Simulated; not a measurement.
# Y2NO2 MXene monolayer in a perpendicular field

What dipole does a perpendicular field induce in the Y2NO2 MXene monolayer? A positive field points along +c.

Calculated with an electronic-structure code; plane-wave DFT, PBE-D3(BJ), built-in PAW (set soft_1); PAW set soft_1.

### 1. Set-up

The cell holds 5 atoms: 2 O, 2 Y and 1 N. Its edges and angles: a = 3.406 Å, b = 3.406 Å, c = 41.633 Å, α = 90.0°, β = 90.0°, γ = 120.0°. Vacuum lies along c.

### 2. Relaxation

The starting cell is a guess, so the in-plane lattice and the atoms are relaxed first, with the slab cut off from its images along the normal.

File input.yaml:

```yaml
crystal:
  lattice:
    - [3.40626, 0.0, 0.0]
    - [-1.70313, 2.9499076919, 0.0]
    - [0.0, 0.0, 41.633309591]
  atoms:
    - { symbol: O, position: [0.3333333333, 0.6666666667, 0.4359490076] }
    - { symbol: "Y", position: [0.6666666667, 0.3333333333, 0.4677176891], spin: 1.0 }
    - { symbol: "N", position: [0.0, 0.0, 0.5] }
    - { symbol: "Y", position: [0.3333333333, 0.6666666667, 0.5322823109], spin: 1.0 }
    - { symbol: O, position: [0.6666666667, 0.3333333333, 0.5640509924] }
  periodic: [true, true, false]
magnetization:
  spin_polarized: true
kpoints:
  mp_grid: { grid: [12, 12, 1] }
hamiltonian:
  xc: pbe
  dispersion: d3bj
  pseudopotentials: { kind: paw, paw: { folder: soft_1 } }
scf:
  occupations: { method: fermi_dirac, width: 0.05 }
  convergence: { dr2_threshold: 1.0e-09 }
relax:
  f_tol: 0.004
  max_steps: 90
  cell: {}
output:
  write_potential: true
  write_density: true
  volumetric_format: npy
```

Started as:

```bash
$ dft run input.yaml --threads 2 --pin off --max-ram 3072MiB --backend cpu --events-out ev --progress --plain --runs-dir out
```

Numbers of over 12 decimals in the logs are rounded to 6 here.

What it wrote:

```text
Warning: relax.cell: scf.convergence.dr2_threshold = 1e-9 eV is looser than the 2.12666064978e-10 eV advised for a relaxation that steers and ends on the stress (1e-10 eV for each atom of the cell: 5, times the square of relax.cell.stress_2d_tol = 0.05 N/m over 15.3 Å (the atoms' height at the walk's start and 5 Å past either face), 3.261e-2 GPa, over a crystal's default 0.05). What an SCF threshold leaves in a stress goes as its square root, and in the free energy as the threshold itself, and one threshold admits the most on a small cell: [figures from the program's tests cut] Set scf.convergence.dr2_threshold to 2.12666064978e-10 eV or tighter. [rest of the remark cut]
Engine: dft, aarch64-unknown-linux-gnu
Pseudopotentials: kind: paw
Pseudopotential: O, paw, valence charge 6, recommended cutoff 420 eV (normal), soft_1/O.paw
Pseudopotential: Y, paw, valence charge 11, recommended cutoff 420 eV (normal), soft_1/Y.paw
Pseudopotential: N, paw, valence charge 5, recommended cutoff 420 eV (normal), soft_1/N.paw
Functional definition: PBE
  parameter kappa = 0.804
  parameter beta = 0.066725
  exchange = pbe_x(kappa = kappa, mu = beta*pi^2/3)
  correlation = pbe_c(beta = beta)
Crystal: 5 atoms, lattice volume = 418.338 Å³
Basis set: ecut = 420 eV, 8191 PW (Γ), exchange–correlation on 48×48×576 points (8 copies of the dense FFT grid, shifted against one another)
Bands: 26, of which v1, the nominal top of the filled ones, is band 20 counted from 1 (19 counted from 0)
Symmetry: 12 space group operations
Space group: P-3m1 (ITA 164), of the structure as read, at distance tolerance 7.5e-5 Å
Magnetic group: BNS 164.85 (UNI 1315), of the structure as read, at distance tolerance 7.5e-5 Å
k-points: 19 of 144
Non-local potential: O, projectors of the file, l = 0: 2, l = 1: 2, l = 2: 1
Non-local potential: Y, projectors of the file, l = 0: 3, l = 1: 2, l = 2: 2, l = 3: 1
Non-local potential: N, projectors of the file, l = 0: 2, l = 1: 2, l = 2: 1
PAW form: soft (Blöchl's): semilocal exchange-correlation on the pseudo side does not see the compensation charge
PAW one-centre angular grid: O, 110 points (default); XC on 64 Gauss nodes
PAW one-centre angular grid: Y, 590 points (default); XC on 64 Gauss nodes
PAW one-centre angular grid: N, 110 points (default); XC on 64 Gauss nodes
Initial density: superposition of atomic densities (neutral atoms: chi_scale 0, normalization atom)
Starting moments: Σ|m| = 2 μB on 2 of 5 sites
Initial wavefunctions: pseudopotential atomic-orbital guess
Functional: x = pbe(κ = 0.804, μ = 0.219515), c = pbe(β = 0.066725)
SCF iter   1: F=—  HF=-9225.299856 eV  |F-HF|=—  |Δ(HF+E_count)|=         —  Δρ=3.25e-2 (↑3.25e-2 ↓2.57e-2)  dr2=1.73e1  dr2_m=2.30e-1  M=0.537 μB ∫|m|=0.577 μB  β_m=0.30  ethr=3.10e-3  ⟨swp⟩=12.1  Hψ=7144  notcnv=0
Mixer restart at iter 1: flushing history
preconditioner: auto → LDOS  [metal: Δε(μ)=0.004 eV  Ē_g=16.095 eV  σ=0.050 eV  W_gap=0.02  n_scr=24 (ndim 8)  ℏωp=10.7 eV  f_vac=0.786  D(μ)=10.75/eV (n_scr^D=58)]
spin=Collinear: LDOS preconditioning applied to the charge; magnetization (m = ρ↑ − ρ↓) channel mixes plain (no charge-response kernel on spin).
SCF iter   2: F=—  HF=-9223.637604 eV  |F-HF|=—  |Δ(HF+E_count)|=    1.66e0  Δρ=2.52e-2 (↑2.52e-2 ↓1.81e-2)  dr2=9.89e0  dr2_m=1.46e-1  M=0.648 μB ∫|m|=0.662 μB  β_m=0.65  ethr=3.10e-3  ⟨swp⟩=3.0  Hψ=2072  notcnv=0  defer=58
SCF iter   3: F=—  HF=-9221.525764 eV  |F-HF|=—  |Δ(HF+E_count)|=    2.11e0  Δρ=8.39e-3 (↑8.39e-3 ↓5.27e-3)  dr2=7.01e-1  dr2_m=3.32e-2  M=0.953 μB ∫|m|=0.966 μB  β_m=0.71  ethr=3.10e-3  ⟨swp⟩=5.3  Hψ=2872  notcnv=0  defer=58
SCF iter   4: F=—  HF=-9221.564094 eV  |F-HF|=—  |Δ(HF+E_count)|=   3.83e-2  Δρ=2.29e-3 (↑2.29e-3 ↓1.78e-3)  dr2=8.48e-2  dr2_m=3.39e-3  M=0.995 μB ∫|m|=1.105 μB  β_m=0.82  ethr=1.80e-3  ⟨swp⟩=3.8  Hψ=2117  notcnv=0  defer=54
SCF iter   5: F=—  HF=-9221.600957 eV  |F-HF|=—  |Δ(HF+E_count)|=         —  Δρ=6.76e-4 (↑6.76e-4 ↓5.57e-4)  dr2=1.54e-3  dr2_m=1.14e-3  M=0.997 μB ∫|m|=1.149 μB  β_m=0.82  ethr=2.17e-4  ⟨swp⟩=3.8  Hψ=2385  notcnv=0  defer=54
SCF iter   6: F=—  HF=-9221.601802 eV  |F-HF|=—  |Δ(HF+E_count)|=   8.45e-4  Δρ=2.97e-4 (↑1.51e-4 ↓2.97e-4)  dr2=1.92e-4  dr2_m=1.55e-4  M=0.997 μB ∫|m|=1.153 μB  β_m=0.91  ethr=3.95e-6  ⟨swp⟩=3.8  Hψ=2479  notcnv=0  defer=54
SCF iter   7: F=—  HF=-9221.601886 eV  |F-HF|=—  |Δ(HF+E_count)|=   8.39e-5  Δρ=7.94e-5 (↑7.30e-5 ↓7.94e-5)  dr2=5.34e-5  dr2_m=9.82e-6  M=0.997 μB ∫|m|=1.155 μB  β_m=0.88  ethr=4.92e-7  ⟨swp⟩=3.2  Hψ=2179  notcnv=0  defer=54
SCF iter   8: F=—  HF=-9221.601879 eV  |F-HF|=—  |Δ(HF+E_count)|=   7.19e-6  Δρ=4.56e-5 (↑1.73e-5 ↓4.56e-5)  dr2=8.52e-6  dr2_m=2.13e-6  M=0.997 μB ∫|m|=1.156 μB  β_m=0.94  ethr=1.37e-7  ⟨swp⟩=2.8  Hψ=2024  notcnv=0  defer=54
SCF iter   9: F=—  HF=-9221.601886 eV  |F-HF|=—  |Δ(HF+E_count)|=   7.31e-6  Δρ=1.29e-5 (↑1.10e-5 ↓1.29e-5)  dr2=6.92e-7  dr2_m=3.04e-7  M=0.997 μB ∫|m|=1.156 μB  β_m=0.97  ethr=2.18e-8  ⟨swp⟩=3.6  Hψ=2259  notcnv=0  defer=54
SCF iter  10: F=—  HF=-9221.601887 eV  |F-HF|=—  |Δ(HF+E_count)|=   9.03e-7  Δρ=5.41e-6 (↑5.41e-6 ↓2.14e-6)  dr2=1.82e-7  dr2_m=1.30e-8  M=0.997 μB ∫|m|=1.157 μB  β_m=0.92  ethr=1.77e-9  ⟨swp⟩=3.4  Hψ=2260  notcnv=0  defer=54
SCF iter  11: F=—  HF=-9221.601887 eV  |F-HF|=—  |Δ(HF+E_count)|=   2.16e-7  Δρ=1.28e-6 (↑1.03e-6 ↓1.28e-6)  dr2=2.30e-8  dr2_m=2.30e-10  M=0.997 μB ∫|m|=1.157 μB  β_m=0.85  ethr=4.67e-10  ⟨swp⟩=2.9  Hψ=1771  notcnv=0  defer=54
SCF iter  12: F=—  HF=-9221.601888 eV  |F-HF|=—  |Δ(HF+E_count)|=   1.26e-8  Δρ=3.87e-7 (↑3.87e-7 ↓3.18e-7)  dr2=1.87e-9  dr2_m=9.50e-11  M=0.997 μB ∫|m|=1.157 μB  β_m=0.85  ethr=5.89e-11  ⟨swp⟩=3.1  Hψ=1795  notcnv=0  defer=54
SCF iter  13: F=—  HF=-9221.601888 eV  |F-HF|=—  |Δ(HF+E_count)|=   3.29e-8  Δρ=1.12e-7 (↑1.12e-7 ↓5.54e-8)  dr2=8.22e-11  dr2_m=1.23e-11  M=0.997 μB ∫|m|=1.157 μB  β_m=0.86  ethr=4.79e-12  ⟨swp⟩=3.6  Hψ=2154  notcnv=0  defer=54
SCF iter  14: F=-9221.601888 eV  HF=-9221.601888 eV  |F-HF|=1.67e-10  |Δ(HF+E_count)|=  4.35e-10  Δρ=2.93e-8 (↑1.51e-8 ↓2.93e-8)  dr2=3.35e-12  dr2_m=1.02e-12  M=0.997 μB ∫|m|=1.157 μB  ethr=1.00e-12  ⟨swp⟩=8.3  Hψ=6800  notcnv=0
SCF 1 converged in 14 iterations: F = -9221.601888 eV  dr2 = 3.35e-12
  greatest PAW one-centre occupation: 0.993 electrons in one spin orbital (limit 2), on the Y atom at site 3 (counted from 0), in its partial waves of l = 0
[...]
relax step   6: F+E_penalty+E_count = -9223.69629263 eV  Δ(F+E_penalty+E_count) = +1.055e-5 eV  max|allowed force component| = 5.636e-4 eV/Å  Δτ_max = 0.0026 Å  P = -0.009 N/m  Ω = 448.635 Å³  energy of the carried Pulay correction = -8.041e-3 eV  fix = [c, alpha, beta]  reactions: c -0.000 N/m  (8 SCF iters, accepted)
[...]
relax step   7: F+E_penalty+E_count = -9223.70982397 eV  Δ(F+E_penalty+E_count) = -1.353e-2 eV  max|allowed force component| = 1.049e-3 eV/Å  Δτ_max = 0.0000 Å  P = +0.259 N/m  Ω = 448.635 Å³  fix = [c, alpha, beta]  reactions: c +0.000 N/m  stress off target by 2.59e-1 N/m on what of the cell is left free  SCF on the basis re-selected at this cell (its energy is not comparable with the rows above)  (9 SCF iters)
[...]
relax step   8: F+E_penalty+E_count = -9223.70977664 eV  Δ(F+E_penalty+E_count) = +4.734e-5 eV  max|allowed force component| = 1.839e-3 eV/Å  Δτ_max = 0.0051 Å  P = +0.033 N/m  Ω = 449.716 Å³  energy of the carried Pulay correction = -2.827e-4 eV  fix = [c, alpha, beta]  reactions: c +0.000 N/m  (8 SCF iters, accepted)
iter 1 solved again at ethr=1.50e-8 eV; its pass at ethr=3.10e-3 eV (dr2=5.84e-6 eV) is discarded
SCF iter   1: F=—  HF=-9223.709781 eV  |F-HF|=—  |Δ(HF+E_count)|=         —  Δρ=5.07e-6 (↑5.07e-6 ↓3.97e-6)  dr2=4.87e-8  dr2_m=2.84e-9  M=0.979 μB ∫|m|=1.039 μB  β_m=0.65  ethr=1.50e-8  ⟨swp⟩=8.9  Hψ=13075  notcnv=0
preconditioner: auto → LDOS  [metal: Δε(μ)=0.066 eV  Ē_g=15.678 eV  σ=0.050 eV  W_gap=0.31  n_scr=20 (ndim 8)  ℏωp=10.4 eV  f_vac=0.810  D(μ)=3.09/eV (n_scr^D=14)]
spin=Collinear: LDOS preconditioning applied to the charge; magnetization (m = ρ↑ − ρ↓) channel mixes plain (no charge-response kernel on spin).
SCF iter   2: F=—  HF=-9223.710017 eV  |F-HF|=—  |Δ(HF+E_count)|=   2.36e-4  Δρ=1.78e-6 (↑1.78e-6 ↓1.41e-6)  dr2=1.07e-8  dr2_m=3.22e-10  M=0.979 μB ∫|m|=1.039 μB  β_m=0.53  ethr=1.25e-10  ⟨swp⟩=4.1  Hψ=2591  notcnv=0
SCF iter   3: F=—  HF=-9223.710040 eV  |F-HF|=—  |Δ(HF+E_count)|=   2.26e-5  Δρ=5.89e-7 (↑5.89e-7 ↓5.27e-7)  dr2=2.16e-9  dr2_m=9.74e-11  M=0.979 μB ∫|m|=1.039 μB  β_m=0.68  ethr=2.73e-11  ⟨swp⟩=2.9  Hψ=1600  notcnv=0
iter 4 met the thresholds in force, and the SCF goes on: an eigenvalue changes by 5.60 meV, over its tolerance of 0.05 meV (output.eigenvalues, Limitations)
SCF iter   4: F=-9223.710045 eV  HF=-9223.710045 eV  |F-HF|=2.50e-8  |Δ(HF+E_count)|=   4.91e-6  Δρ=1.57e-7 (↑1.57e-7 ↓1.13e-7)  dr2=1.71e-10  dr2_m=1.65e-11  M=0.979 μB ∫|m|=1.039 μB  β_m=0.73  ethr=2.56e-12  ⟨swp⟩=14.9  Hψ=8631  notcnv=0
iter 5 met the thresholds in force, and the SCF goes on: an eigenvalue changes by 5.21 meV, over its tolerance of 0.05 meV (output.eigenvalues, Limitations)
SCF iter   5: F=-9223.710045 eV  HF=-9223.710045 eV  |F-HF|=1.01e-7  |Δ(HF+E_count)|=   7.65e-8  Δρ=6.16e-8 (↑6.16e-8 ↓5.96e-8)  dr2=4.38e-11  dr2_m=2.45e-12  M=0.979 μB ∫|m|=1.039 μB  β_m=1.00  ethr=1.00e-12  ⟨swp⟩=8.4  Hψ=6277  notcnv=0
Mixer restart at iter 5: flushing history
SCF iter   6: F=-9223.710045 eV  HF=-9223.710045 eV  |F-HF|=2.49e-10  |Δ(HF+E_count)|=   1.02e-7  Δρ=1.24e-7 (↑1.06e-7 ↓1.24e-7)  dr2=2.48e-10  dr2_m=2.50e-12  M=0.979 μB ∫|m|=1.039 μB  ethr=1.00e-12  ⟨swp⟩=8.4  Hψ=6409  notcnv=0
SCF 9 converged in 6 iterations: F = -9223.710045 eV  dr2 = 2.48e-10
relax step   9: F+E_penalty+E_count = -9223.71004484 eV  Δ(F+E_penalty+E_count) = -2.682e-4 eV  max|allowed force component| = 1.829e-3 eV/Å  Δτ_max = 0.0000 Å  P = +0.035 N/m  Ω = 449.716 Å³  fix = [c, alpha, beta]  reactions: c +0.000 N/m  stress off target by 3.51e-2 N/m on what of the cell is left free  SCF on the basis re-selected at this cell (its energy is not comparable with the rows above)  (6 SCF iters)
basis re-selected at this cell: Δ(F+E_penalty+E_count) = -2.682e-4 eV, ΔP = +0.002 N/m vs the last step (what re-selecting the basis moved, of the pressure what is left beyond the Pulay correction that the steps carried, after the strain that the cell walked since its last selection, with what the two solves' SCF thresholds leave and, on support functions, any second-order correction that the steps lacked; it is no m [...]
WARN: The output density's exchange-correlation potential varies sharply where the density is thin. Do not read a vacuum level from v_tot or v_xc, or from such a field of the output density. On a cell that repeats whose density bears no net charge and no dipole along the vacuum's axis use v_es (v_loc + v_h of the components); under efield.dipole_correction with no amplitude use v_es + v_field, which holds any externa [...]
SCF converged after 6 iterations
an eigenvalue changed by more than its tolerance at an iteration that met the thresholds in force, so the SCF went on 2 times, its first undamped step at iteration 5: the last check found none over its tolerance
Magnetization: 0.9788 μB (19.9894 up, 19.0106 down)
Absolute magnetization: 1.0393 μB (∫|ρ↑−ρ↓|, with the PAW one-centre terms)
Spin contamination: 0.0062 ħ² per cell (⟨S²⟩ above its minimum at these occupations)
Per-site moments (μB) at R_I (Å): [(0.112298, 0.897680), (0.000941048, 0.897680), (0.675962, 1.051057), (0.000941048, 0.897680), (0.112298, 0.897680)]
Free energy (F): -9223.710045 eV
Harris-Foulkes:  -9223.710045 eV  (|F-HF|=2.49e-10)
Internal energy: -9223.684450 eV  (E = F + TS)
E sigma→0 (E₀):  -9223.697247 eV
Entropy (-TS):   -0.025595 eV (-5.119 meV/atom)
Fermi energy:    -6.338187 eV
--- Per-component energies (eV) ---
  E_band       = -761.598142
  E_kinetic    = 1099.188987
  E_local      = -108482.613608  (includes V_loc(G=0)·N_el)
  E_nonlocal   = 191.660942
  E_hartree    = 53642.039386
  E_xc         = -563.432490
  E_vxc        = -673.433116  (∫ρ·V_xc dr)
  E_paw        = -6082.861836  (= ΣΔE_a)
  E_vpaw       = -180.482065  (= ΣTr[D̂ρ^β])
  E_aug_tail   = 0.002366  (compensation charges beyond the density's cutoff)
  E_ewald      = 50973.147077
  E_disp       = -0.815273  (pairwise vdW)
  E_smearing   = -0.025595  (= −TS)
  E_closure    = -0.000000  (closes the sum)
  Σ components = -9223.710045   (vs F -9223.710045, Δ=0.00e0)
--- Forces (eV/Å), atoms counted from 1 ---
  atom   1  O      0.00000000    -0.00000000     0.00022659
  atom   2  Y     -0.00000000     0.00000000    -0.00182902
  atom   3  N      0.00000000     0.00000000     0.00000000
  atom   4  Y     -0.00000000    -0.00000000     0.00182902
  atom   5  O      0.00000000     0.00000000    -0.00022659
  max |Σ_I F_I| component: 3.70e-17 eV/Å
--- 2D stress c σ (N/m, compression-positive) ---
        0.035107       0.000000       0.000000
        0.000000       0.035107       0.000000
        0.000000       0.000000       0.000000
  P = ½ c Tr σ = 0.0351 N/m
--- Band table (eV; the first three rows and the last of 38) ---
  k-point 0 ↑: bands = [... 16 lower, -8.1961, -7.0695, -6.3678, -6.3678, -1.8938, -1.0972, -1.0161, -1.0161, ... 2 higher]
  k-point 1 ↑: bands = [... 16 lower, -8.1714, -6.9831, -6.5895, -6.4413, -1.8288, -1.0694, -0.9984, -0.8886, ... 2 higher]
  k-point 2 ↑: bands = [... 16 lower, -8.1294, -7.0866, -6.8009, -6.6199, -1.8614, -0.9087, -0.8533, -0.6472, ... 2 higher]
  k-point 18 ↓: bands = [... 16 lower, -7.7930, -6.9489, -6.6738, -6.6738, -1.5216, -0.5957, -0.5957, -0.4953, ... 2 higher]
  the weakly bound empty levels are not read free of the cell's end (no_gap_told)
--- Relaxed structure (7 steps of the walk, 7 accepted, 2 SCFs on fresh bases) ---
  F+E_penalty+E_count = -9223.71004484 eV   max|allowed force component| = 1.829e-3 eV/Å   (the final SCF, on the basis selected at the relaxed cell)
  cell:  # Å, volume = 449.7162 Å³
    - [3.531697, 0.0, 0]
    - [-1.765849, 3.058540, 0]
    - [0, 0, 41.633309591]
  atoms:
    - { symbol: O, position: [0.333333, 0.666667, 0.445035] }
    - { symbol: Y, position: [0.666667, 0.333333, 0.463299] }
    - { symbol: N, position: [0, 0, 0.500000] }
    - { symbol: Y, position: [0.333333, 0.666667, 0.536701] }
    - { symbol: O, position: [0.666667, 0.333333, 0.554965] }
```

It took 2.6 min on 2 threads of Arm Neoverse V1, shared host; peak memory 0.86 GiB; 5.2 min of CPU time.

Relaxation path:

| step | energy less that of the first step (eV) | largest force component (eV/Å) | volume (Å³) |
| --- | --- | --- | --- |
| 1 | 0.0000 | 4.7289 | 418.34 |
| 2 | -1.7236 | 1.3919 | 421.25 |
| 3 | -2.0539 | 0.1145 | 432.95 |
| 4 | -2.0943 | 0.0310 | 447.41 |
| 5 | -2.0944 | 0.0056 | 448.50 |
| 6 | -2.0944 | 0.0006 | 448.63 |
| 7* | -2.1079 | 0.0010 | 448.63 |
| 8 | -2.1079 | 0.0018 | 449.72 |
| 9* | -2.1082 | 0.0018 | 449.72 |

Relaxation steps marked * repeat the geometry before them on a plane-wave basis chosen anew for their cell, so energy and pressure can jump there.

The run keeps the 12 symmetry operations that it works with, so distortions that break them were not tested.

| cell as run | before | after | change |
| --- | --- | --- | --- |
| a (Å) | 3.406 | 3.532 | +3.7 % |
| b (Å) | 3.406 | 3.532 | +3.7 % |

The atoms that moved most (Å, along periodic axes as changes of fractional coordinates times the final cell, across vacuum about the mean position):

| atom | dx | dy | dz | length |
| --- | --- | --- | --- | --- |
| O1 | 0.000 | 0.000 | 0.378 | 0.378 |
| O5 | 0.000 | 0.000 | -0.378 | 0.378 |
| Y4 | 0.000 | 0.000 | 0.184 | 0.184 |
| Y2 | 0.000 | 0.000 | -0.184 | 0.184 |

Final coordinates:

```xyz
5
Lattice="3.5317 0.0000 0.0000 -1.7658 3.0585 0.0000 0.0000 0.0000 41.6333" Properties=species:S:1:pos:R:3
O     0.0000    2.0390   18.5283
Y     1.7658    1.0195   19.2887
N     0.0000    0.0000   20.8167
Y     0.0000    2.0390   22.3446
O     1.7658    1.0195   23.1050
```

Numbers from this step:

```yaml
energy_at_zero_smearing: -9223.6972 eV
total_moment: 0.9788 μB
site_moments: 0.1123, 9.41e-4, 0.6760, 9.41e-4, 0.1123 μB
```

Site moment by atom:

| atom | site moment (μB) |
| --- | --- |
| O1 | 0.112 |
| Y2 | 0.001 |
| N3 | 0.676 |
| Y4 | 0.001 |
| O5 | 0.112 |

The lattice constant a goes from 3.406 to 3.532 Å.

(Continued in part 2 of 2.)

[Logs are printed without paths, hosts, clocks, repeated set-up lines and the standing remarks that a program may print on its own settings, such as how far it seeks lower states.]

[Hosts, paths, dates, database ids (printed as entryN), source tags and the programs' standing remarks are cut or masked in the printed files.]

[Maps of the electrostatic potential energy from the program leave out the sawtooth potential of an applied field or a dipole correction, so their vacuum need not be flat; planar profiles and work functions include it.]
